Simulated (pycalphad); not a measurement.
All values are pycalphad results on the COST 507 light-alloy database (1999) (1 atm), not direct measurements. These are 1990s assessments: newer ones move some temperatures and phases. Amounts are mole fractions of atoms. Diffusion is slow at the low end, where real alloys seldom reach equilibrium.

Task: Give the equilibrium state of W-12.44Ti (wt.%) at 2750 K.

Result: bcc, fraction 0.713, with 5.7 Ti wt.%; liquid, fraction 0.287, with 45.7 Ti wt.%.

Task: Give the equilibrium state of W-12.44Ti (wt.%) at 950 K.

Result: bcc, fraction 0.928, with 10.1 Ti wt.%; hcp, fraction 0.072, with 99.52 Ti wt.%.
